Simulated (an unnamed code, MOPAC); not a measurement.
The molecule AlF-, multiplicity 2 (lowest of 2S+1 = 2, 4 at CCSD(T)/def2-TZVPP on PBE0 minima; our sources give no spin for the ground state, which may be another).

Seven points along R, fitted to fifth degree in 1/R; most abundant isotopes. Runs in def2 and cc sets follow the lowest solution found near the PBE0 minimum.

Programs: unnamed code; MOPAC for PM3, PM6 (differences of heats of formation). Each number belongs to the level named beside it.

```csv
level,r_e (Å),ω_e (cm⁻¹),B_e (cm⁻¹),α_e (cm⁻¹)
PM3,1.715,854,0.514,0.0031
PM6,1.730,814,0.505,0.0031
SVWN5/def2-TZVPP,1.727,642,0.507,0.0057
PBE/def2-TZVPP,1.757,607,0.490,0.0056
r2SCAN/def2-TZVPP,1.732,645,0.504,0.0056
B97M-V/def2-TZVPP,1.723,652,0.510,0.0058
B3LYP/def2-TZVPP,1.743,623,0.498,0.0057
PBE0/def2-TZVPP,1.733,640,0.504,0.0056
BHLYP/def2-TZVPP,1.720,658,0.511,0.0058
CAM-B3LYP/def2-TZVPP,1.734,639,0.503,0.0057
wB97X-V/def2-TZVPP,1.740,637,0.499,0.0055
wB97M-V/def2-TZVPP,1.743,628,0.498,0.0056
B2PLYP/def2-TZVPP,1.739,633,0.500,0.0057
CCSD/aug-cc-pV(T+d)Z,1.705,687,0.520,0.0059
CCSD/def2-TZVPP,1.730,656,0.505,0.0055
CCSD/aug-cc-pV(Q+d)Z,1.697,703,0.525,0.0058
CCSD/def2-QZVPP,1.714,682,0.515,0.0056
CCSD(T)/aug-cc-pV(T+d)Z,1.711,677,0.517,0.0059
CCSD(T)/def2-TZVPP,1.734,650,0.503,0.0055
CCSD(T)/aug-cc-pV(Q+d)Z,1.703,692,0.521,0.0058
CCSD(T)/def2-QZVPP,1.719,673,0.512,0.0056
"CCSD(T)/CBS(aug-cc-pV(T+d)Z, aug-cc-pV(Q+d)Z)",1.703,693,0.521,0.0058
"CCSD(T)/CBS(def2-TZVPP, def2-QZVPP)",1.722,667,0.510,0.0057
```

Frozen-core correlation. CBS(a, b) extrapolates the correlation energy as X⁻³ and adds the Hartree–Fock energy of set b. The state that PM3, PM6 reach isn't checked.
